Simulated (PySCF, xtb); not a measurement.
C2H6FNSi, SMILES C=C[SiH](N)F.

GFN2-xTB run with xtb at its own geometry gives an orbital gap of 4.48 eV and a dipole moment of 1.74 D.

Coordinates come from a ωB97X-D3(BJ)/def2-SVP optimisation. The structure was generated by enumeration, and PubChem lists no compound with its InChIKey, so it may never have been made. One conformer was computed; it need not be the lowest.

Problem. What does PySCF with HF/def2-TZVP give? (An estimate is asked for; the answer gives what the named calculation found.)

Solution. gap 13.42 eV (levels -10.49 and 2.93 eV), dipole 1.76 D.
